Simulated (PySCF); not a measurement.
Ligand exchange on a metal centre used in film growth or etching (Sc F-NH2). Gas-phase values, no solvent. One relaxed conformer stands for each flexible species; it need not be the lowest.

Method: PBE-D3(BJ)/def2-TZVP // BP86-D3(BJ)/def2-SVP (PySCF 2.14.0). 

```csv
species,coordination number,LUMO (eV),charge on the central atom (meta-Löwdin) (e),charge on the central atom (Mulliken) (e),mean distance from the central atom to its bonded neighbours (Å)
0 of 3 F replaced by NH2,3,-3.48,?,1.36,1.832
1 of 3 F replaced by NH2 ([Sc(F)2(NH2)]),3,?,1.31,1.29,?
2 of 3 F replaced by NH2 ([Sc(F)(NH2)2]),?,-2.25,1.20,1.25,1.937
3 of 3 F replaced by NH2 ([Sc(NH2)3]),3,-1.80,?,1.23,1.992
```

**Question.** Complete the blanks.

**Answer.** 
- 0 of 3 F replaced by NH2, charge on the central atom (meta-Löwdin) (e): 1.44
- 1 of 3 F replaced by NH2 ([Sc(F)2(NH2)]), LUMO (eV): -2.79
- 1 of 3 F replaced by NH2 ([Sc(F)2(NH2)]), mean distance from the central atom to its bonded neighbours (Å): 1.884
- 2 of 3 F replaced by NH2 ([Sc(F)(NH2)2]), coordination number: 3
- 3 of 3 F replaced by NH2 ([Sc(NH2)3]), charge on the central atom (meta-Löwdin) (e): 1.10
